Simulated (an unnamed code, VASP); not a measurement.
# MoWSeS3 (2H-MoS2 under 2H-WSSe, AA) in two plane-wave programs

Aim: how closely do two programs agree when they are given the same cell, functional and k mesh? Of the first pair: The structure shown is the start of the unnamed-code relaxation below; VASP solves that cell, so the two are compared at the walk's first step.

Program: the unnamed code. Level of theory: plane waves, with VASP 6.6.1 beside it; PBE with D3(BJ). Results are calculated unless marked as measured.

## (1) Set-up

The cell holds 6 atoms: 3 S, 1 Mo, 1 Se and 1 W. Cell: a = 3.215 Å, b = 3.215 Å, c = 50.817 Å, α = 90.0°, β = 90.0°, γ = 120.0°. Vacuum lies along c.

## (2) the unnamed code: relaxation, PBE with D3(BJ)

The unnamed code runs on its default PAW (the set named soft_2) files.

The two programs are compared at the cell with which this relaxation starts, whose forces are those of its first step.

Contents of input.yaml:

```yaml
crystal:
  lattice:
    - [3.215, 0.0, 0.0]
    - [-1.6075, 2.7842716732, 0.0]
    - [0.0, 0.0, 50.8174105485]
  atoms:
    - { symbol: S, position: [0.3333333333, 0.6666666667, 0.4024211344] }
    - { symbol: Mo, position: [0.0, 0.0, 0.4345223149] }
    - { symbol: S, position: [0.3333333333, 0.6666666667, 0.4666234954] }
    - { symbol: Se, position: [0.3333333333, 0.6666666667, 0.5266422954] }
    - { symbol: W, position: [0.0, 0.0, 0.5642420061] }
    - { symbol: S, position: [0.3333333333, 0.6666666667, 0.5975788656] }
  periodic: [true, true, false]
kpoints:
  mp_grid: { grid: [12, 12, 1] }
hamiltonian:
  xc: pbe
  dispersion: d3bj
scf:
  occupations: { method: fermi_dirac, width: 0.05 }
  convergence: { dr2_threshold: 1.0e-09 }
relax:
  f_tol: 0.004
  max_steps: 90
  cell: {}
output:
  write_potential: true
  write_density: true
  volumetric_format: npy
```

Run with:

```
$ dft run input.yaml --threads 4 --pin off --max-ram 6144MiB --backend cpu --events-out ev --progress --plain --runs-dir out
```

Numbers of over 12 decimals in the logs are rounded to 6 here.

What it wrote:

```text
Warning: relax.cell: scf.convergence.dr2_threshold = 1e-9 eV is looser than the 1.51246557893e-10 eV advised for a relaxation that steers and ends on the stress (1e-10 eV for each atom of the cell: 6, times the square of relax.cell.stress_2d_tol = 0.05 N/m over 19.9 Å (the atoms' height at the walk's start and 5 Å past either face), 2.510e-2 GPa, over a crystal's default 0.05). What an SCF threshold leaves in a stress goes as its square root, and in the free energy as the threshold itself, and one threshold admits the most on a small cell: [figures from the program's tests cut] Set scf.convergence.dr2_threshold to 1.51246557893e-10 eV or tighter. [rest of the remark cut]
Engine: dft, x86_64-unknown-linux-gnu
Pseudopotentials: kind: paw
Pseudopotential: S, paw, valence charge 6, recommended cutoff 420 eV (normal), S.paw
Pseudopotential: Mo, paw, valence charge 14, recommended cutoff 420 eV (normal), Mo.paw
Pseudopotential: Se, paw, valence charge 16, recommended cutoff 420 eV (normal), Se.paw
Pseudopotential: W, paw, valence charge 14, recommended cutoff 420 eV (normal), W.paw
Functional definition: PBE
  parameter kappa = 0.804
  parameter beta = 0.066725
  exchange = pbe_x(kappa = kappa, mu = beta*pi^2/3)
  correlation = pbe_c(beta = beta)
Crystal: 6 atoms, lattice volume = 454.889 Å³
Basis set: ecut = 420 eV, 9001 PW (Γ), exchange–correlation on 48×48×720 points (8 copies of the dense FFT grid, shifted against one another)
Bands: 38, of which v1, the nominal top of the filled ones, is band 31 counted from 1 (30 counted from 0)
Symmetry: 6 space group operations
Space group: P3m1 (ITA 156), of the structure as read, at distance tolerance 7.7e-5 Å
k-points: 19 of 144 (time reversal used)
Non-local potential: S, projectors of the file, l = 0: 2, l = 1: 2, l = 2: 2
Non-local potential: Mo, projectors of the file, l = 0: 3, l = 1: 2, l = 2: 2, l = 3: 1
Non-local potential: Se, projectors of the file, l = 0: 2, l = 1: 2, l = 2: 3, l = 3: 1
Non-local potential: W, projectors of the file, l = 0: 3, l = 1: 2, l = 2: 2, l = 3: 1
PAW form: soft (Blöchl's): semilocal exchange-correlation on the pseudo side does not see the compensation charge
PAW one-centre angular grid: S, 110 points (default); XC on 64 Gauss nodes
PAW one-centre angular grid: Mo, 590 points (default); XC on 64 Gauss nodes
PAW one-centre angular grid: Se, 590 points (default); XC on 64 Gauss nodes
PAW one-centre angular grid: W, 590 points (default); XC on 64 Gauss nodes
Initial density: superposition of atomic densities (neutral atoms: chi_scale 0, normalization atom), corrected by the library's trained network
Initial wavefunctions: pseudopotential atomic-orbital guess
Functional: x = pbe(κ = 0.804, μ = 0.219515), c = pbe(β = 0.066725)
SCF iter   1: F=—  HF=-23522.233318 eV  |F-HF|=—  |Δ(HF+E_count)|=         —  Δρ=2.94e-3  dr2=6.82e-2  ethr=1.77e-3  ⟨swp⟩=15.4  Hψ=5066  notcnv=0
preconditioner: auto → Resta (q_TF=auto, 1.957 Å⁻¹)  ε∞=2.9  [insulator: Δε(μ)=1.017 eV  Ē_g=7.601 eV  σ=0.050 eV  W_gap=1.00  n_scr=30 (ndim 8)  ℏωp=10.4 eV  f_vac=0.732  D(μ)=0.00/eV (n_scr^D=0)  ε∞_Penn≈2.9  vacuum switching on, ρ_ref=4.2e-3 e/Å³]
SCF iter   2: F=—  HF=-23522.236826 eV  |F-HF|=—  |Δ(HF+E_count)|=   3.51e-3  Δρ=1.78e-3  dr2=7.72e-2  ethr=1.10e-4  ⟨swp⟩=3.3  Hψ=1752  notcnv=0  defer=22
SCF iter   3: F=—  HF=-23522.236432 eV  |F-HF|=—  |Δ(HF+E_count)|=   3.95e-4  Δρ=1.38e-3  dr2=4.73e-2  ethr=1.10e-4  ⟨swp⟩=3.0  Hψ=1245  notcnv=0  defer=22
SCF iter   4: F=—  HF=-23522.235037 eV  |F-HF|=—  |Δ(HF+E_count)|=   1.39e-3  Δρ=7.00e-4  dr2=6.46e-3  ethr=7.62e-5  ⟨swp⟩=2.4  Hψ=1104  notcnv=0  defer=14
SCF iter   5: F=—  HF=-23522.234821 eV  |F-HF|=—  |Δ(HF+E_count)|=   2.16e-4  Δρ=2.65e-4  dr2=5.02e-4  ethr=1.04e-5  ⟨swp⟩=2.9  Hψ=1141  notcnv=0  defer=14
SCF iter   6: F=—  HF=-23522.234959 eV  |F-HF|=—  |Δ(HF+E_count)|=   1.38e-4  Δρ=1.17e-4  dr2=1.63e-4  ethr=8.09e-7  ⟨swp⟩=3.2  Hψ=1456  notcnv=0  defer=14
SCF iter   7: F=—  HF=-23522.234970 eV  |F-HF|=—  |Δ(HF+E_count)|=   1.10e-5  Δρ=6.00e-5  dr2=2.53e-5  ethr=2.63e-7  ⟨swp⟩=2.9  Hψ=1147  notcnv=0  defer=14
SCF iter   8: F=—  HF=-23522.235078 eV  |F-HF|=—  |Δ(HF+E_count)|=   1.08e-4  Δρ=1.88e-5  dr2=2.58e-6  ethr=4.08e-8  ⟨swp⟩=3.4  Hψ=1444  notcnv=0  defer=14
SCF iter   9: F=—  HF=-23522.234935 eV  |F-HF|=—  |Δ(HF+E_count)|=   1.43e-4  Δρ=7.62e-6  dr2=4.29e-7  ethr=4.16e-9  ⟨swp⟩=3.0  Hψ=1268  notcnv=0  defer=14
[...]
SCF iter   9: F=—  HF=-23522.924763 eV  |F-HF|=—  |Δ(HF+E_count)|=  1.78e-10  Δρ=5.21e-7  dr2=1.52e-9  ethr=9.89e-12  ⟨swp⟩=2.8  Hψ=1038  notcnv=0
SCF iter  10: F=-23522.924763 eV  HF=-23522.924763 eV  |F-HF|=4.18e-10  |Δ(HF+E_count)|=  3.78e-10  Δρ=9.99e-8  dr2=4.59e-11  ethr=1.61e-12  ⟨swp⟩=12.4  Hψ=5683  notcnv=0
SCF 7 converged in 10 iterations: F = -23522.924763 eV  dr2 = 4.59e-11
relax step   7: F+E_penalty+E_count = -23522.92476259 eV  Δ(F+E_penalty+E_count) = -5.395e-6 eV  max|allowed force component| = 1.636e-3 eV/Å  Δτ_max = 0.0024 Å  P = -0.004 N/m  Ω = 446.596 Å³  energy of the carried Pulay correction = +2.627e-4 eV  fix = [c, alpha, beta]  reactions: c -0.000 N/m  (10 SCF iters, accepted)
Initial wavefunctions: pseudopotential atomic-orbital guess (no wavefunctions were taken with the density)
iter 1 solved again at ethr=8.62e-8 eV; its pass at ethr=3.10e-3 eV (dr2=5.34e-5 eV) is discarded
SCF iter   1: F=—  HF=-23522.924643 eV  |F-HF|=—  |Δ(HF+E_count)|=         —  Δρ=1.41e-5  dr2=1.30e-7  ethr=8.62e-8  ⟨swp⟩=6.6  Hψ=9099  notcnv=0
preconditioner: auto → Resta (q_TF=auto, 1.963 Å⁻¹)  ε∞=2.7  [insulator: Δε(μ)=0.748 eV  Ē_g=8.091 eV  σ=0.050 eV  W_gap=1.00  n_scr=30 (ndim 8)  ℏωp=10.5 eV  f_vac=0.732  D(μ)=0.00/eV (n_scr^D=0)  ε∞_Penn≈2.7  vacuum switching on, ρ_ref=4.7e-3 e/Å³]
SCF iter   2: F=—  HF=-23522.924465 eV  |F-HF|=—  |Δ(HF+E_count)|=   1.78e-4  Δρ=7.10e-6  dr2=3.23e-8  ethr=2.09e-10  ⟨swp⟩=4.9  Hψ=2228  notcnv=0
SCF iter   3: F=—  HF=-23522.924465 eV  |F-HF|=—  |Δ(HF+E_count)|=   2.30e-8  Δρ=1.35e-6  dr2=1.20e-8  ethr=5.20e-11  ⟨swp⟩=3.0  Hψ=1533  notcnv=0
SCF iter   4: F=—  HF=-23522.924465 eV  |F-HF|=—  |Δ(HF+E_count)|=  2.44e-10  Δρ=5.97e-7  dr2=5.65e-9  ethr=1.93e-11  ⟨swp⟩=3.2  Hψ=1344  notcnv=0
SCF iter   5: F=-23522.924465 eV  HF=-23522.924465 eV  |F-HF|=4.91e-10  |Δ(HF+E_count)|=  1.20e-10  Δρ=2.67e-7  dr2=3.79e-10  ethr=1.61e-12  ⟨swp⟩=14.9  Hψ=6880  notcnv=0
SCF 8 converged in 5 iterations: F = -23522.924465 eV  dr2 = 3.79e-10
relax step   8: F+E_penalty+E_count = -23522.92446524 eV  Δ(F+E_penalty+E_count) = +2.974e-4 eV  max|allowed force component| = 1.707e-3 eV/Å  Δτ_max = 0.0000 Å  P = -0.000 N/m  Ω = 446.596 Å³  fix = [c, alpha, beta]  reactions: c -0.000 N/m  stress off target by 2.84e-4 N/m on what of the cell is left free  SCF on the basis re-selected at this cell (its energy is not comparable with the rows above)  (5 SCF iters)
basis re-selected at this cell: Δ(F+E_penalty+E_count) = +2.974e-4 eV, ΔP = +0.003 N/m vs the last step (what re-selecting the basis moved, of the pressure what is left beyond the Pulay correction that the steps carried, after the strain that the cell walked since its last selection, with what the two solves' SCF thresholds leave and, on support functions, any second-order correction that the steps lacked; it is no m [...]
WARN: The output density's exchange-correlation potential varies sharply where the density is thin. Do not read a vacuum level from v_tot or v_xc, or from such a field of the output density. On a cell that repeats whose density bears no net charge and no dipole along the vacuum's axis use v_es (v_loc + v_h of the components); under efield.dipole_correction with no amplitude use v_es + v_field, which holds any externa [...]
SCF converged after 5 iterations
Free energy (F): -23522.924465 eV
Harris-Foulkes:  -23522.924465 eV  (|F-HF|=4.91e-10)
Internal energy: -23522.924450 eV  (E = F + TS)
E sigma→0 (E₀):  -23522.924458 eV
Entropy (-TS):   -0.000015 eV (-0.003 meV/atom)
Fermi energy:    -5.023053 eV
--- Per-component energies (eV) ---
  E_band       = -1727.636498
  E_kinetic    = 1334.515214
  E_local      = -355234.446811  (includes V_loc(G=0)·N_el)
  E_nonlocal   = -367.285352
  E_hartree    = 176717.667615
  E_xc         = -848.039733
  E_vxc        = -831.111470  (∫ρ·V_xc dr)
  E_paw        = -15475.754790  (= ΣΔE_a)
  E_vpaw       = -64.640259  (= ΣTr[D̂ρ^β])
  E_aug_tail   = -0.000613  (compensation charges beyond the density's cutoff)
  E_ewald      = 170352.596161
  E_disp       = -2.176140  (pairwise vdW)
  E_smearing   = -0.000015  (= −TS)
  E_closure    = 0.000000  (closes the sum)
  Σ components = -23522.924465   (vs F -23522.924465, Δ=0.00e0)
--- Forces (eV/Å), atoms counted from 1 ---
  atom   1  S      0.00000000    -0.00000000     0.00093700
  atom   2  Mo     0.00000000    -0.00000000     0.00071691
  atom   3  S     -0.00000000    -0.00000000    -0.00157037
  atom   4  Se     0.00000000    -0.00000000    -0.00058931
  atom   5  W      0.00000000     0.00000000    -0.00120494
  atom   6  S     -0.00000000     0.00000000     0.00170672
  max |Σ_I F_I| component: 4.00e-6 eV/Å
--- 2D stress c σ (N/m, compression-positive) ---
       -0.000284      -0.000000      -0.000000
        0.000000      -0.000284      -0.000000
       -0.000000      -0.000000      -0.000000
  P = ½ c Tr σ = -0.0003 N/m
--- Band table (eV; the first three rows and the last of 19) ---
  k-point 0: bands = [... 27 lower, -6.5077, -6.5077, -6.2161, -5.5928, -3.5345, -3.5345, -3.2709, -3.2709, ... 3 higher]
  k-point 1: bands = [... 27 lower, -6.6683, -6.6139, -6.2125, -5.6392, -3.6649, -3.5360, -3.3874, -3.3541, ... 3 higher]
  k-point 2: bands = [... 27 lower, -6.9391, -6.8281, -6.4385, -5.8611, -3.9727, -3.7278, -3.6578, -3.1104, ... 3 higher]
  k-point 18: bands = [... 27 lower, -8.4555, -7.7950, -6.3146, -5.3986, -4.6506, -3.4224, -3.2379, -2.7606, ... 3 higher]
  the weakly bound empty levels are not read free of the cell's end (no_gap_told)
--- Relaxed structure (7 steps of the walk, 7 accepted, 1 SCFs on fresh bases) ---
  F+E_penalty+E_count = -23522.92446524 eV   max|allowed force component| = 1.707e-3 eV/Å   (the final SCF, on the basis selected at the relaxed cell)
  cell:  # Å, volume = 446.5961 Å³
    - [3.185561, 0, 0]
    - [-1.592780, 2.758777, 0]
    - [0, 0, 50.8174105485]
  atoms:
    - { symbol: S, position: [0.333333, 0.666667, 0.401056] }
    - { symbol: Mo, position: [-3.3099520474792334e-18, -3.7007434155248955e-17, 0.431693] }
    - { symbol: S, position: [0.333333, 0.666667, 0.462292] }
    - { symbol: Se, position: [0.333333, 0.666667, 0.532749] }
    - { symbol: W, position: [3.011118687076723e-18, -3.700743415524894e-17, 0.566816] }
    - { symbol: S, position: [0.333333, 0.666667, 0.597424] }
```

Elapsed: 78 s, on 4 threads of Intel Xeon 6975P-C (Granite Rapids), shared host; peak memory 1 GiB.

The column dr2 measures how far the density is from self-consistency, as an energy; F and HF (Harris–Foulkes) agree once it is small.

(Continued in part 2 of 2.)

[Lines on the potential files, build, host, timing and source positions are cut from VASP's logs without a mark.]

[Logs are printed without paths, hosts, clocks, repeated set-up lines and the standing remarks that a program may print on its own settings, such as how far it seeks lower states.]

[Hosts, paths, dates, database ids (printed as entryN), source tags and the programs' standing remarks are cut or masked in the printed files.]

[VASP runs that did not converge can be left out without a line of their own.]
